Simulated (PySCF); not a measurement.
Computed shifts of a molecule C₂H₄ClFOSi, PBE/pcSseg-1 in PySCF, GIAO, gas phase, atoms alike by connectivity averaged where their shifts nearly agree, in ppm (number of nuclei): ¹³C: 196.1 (1), 46.5 (1). ²⁹Si: 13.3 (1). ¹⁹F: -168.3 (1). ¹H: 10.14 (1), 5.97 (1), 3.08 (1), 2.65 (1). References: ¹⁷O against H2O (σ = 334.3 ppm); ¹³C against TMS (σ = 182.0 ppm); ²⁹Si against TMS (σ = 335.4 ppm); ¹⁹F against CFCl3 (σ = 133.6 ppm); ³⁵Cl against HCl (σ = 936.5 ppm); ¹H against TMS (σ = 31.49 ppm), references at their B3LYP-D3(BJ)/def2-TZVP geometries, non-relativistic (without spin–orbit terms, shifts of atoms bonded to Cl or Br come out too high). Coordinates come from a PBE0-D3(BJ)/def2-SVP optimisation. One conformer was computed; it need not be the lowest.

Problem. Identify the compound among the candidates.
A. C=C[Si@](O)(F)Cl
B. O=C[C@H](F)[SiH2]Cl
C. O=CC[Si@@H](F)Cl
D. O[Si@H](Cl)/C=C\F

Solution. C, O=CC[Si@@H](F)Cl
